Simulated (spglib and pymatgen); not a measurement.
## DyAgTe2 in P-42₁m

Space group P-42₁m (No. 113); a = b = 7.142 Å, c = 4.672 Å, α = β = γ = 90.00°

```csv
atom,site,symmetry,x,y,z
Dy,2c,2.mm,0.0000,0.5000,0.2030
Ag,2a,-4..,0.0000,0.0000,0.0000
Te,4e,..m,0.2984,0.2016,0.2831
```

In the conventional cell, repeated periodically, the Te atom at (0.2984, 0.2016, 0.2831) of the first cell is removed; no atom relaxes.

Task: What space group results, and how do the sites split?

Result: Monoclinic, point group m (order 2, from 8), Pearson symbol mS14. Sites in one of the equivalent settings:

Space group Cm (No. 8); a = b = 10.1003 Å, c = 4.6720 Å, α = β = γ = 90.00°

```json
[
 {"atom": "Dy", "site": "2a", "symmetry": "m", "x": "0.0000", "y": "0.0000", "z": "0.2030"},
 {"atom": "Dy", "site": "2a", "symmetry": "m", "x": "0.0000", "y": "0.5000", "z": "0.7970"},
 {"atom": "Ag", "site": "4b", "symmetry": "1", "x": "0.2500", "y": "0.2500", "z": "0.0000"},
 {"atom": "Te", "site": "4b", "symmetry": "1", "x": "0.0000", "y": "0.2016", "z": "0.7169"},
 {"atom": "Te", "site": "2a", "symmetry": "m", "x": "0.2016", "y": "0.5000", "z": "0.2831"}
]
```

Structure: Materials Project mp-4024, relaxed with DFT. By spglib and pymatgen, symprec 0.01 Å.
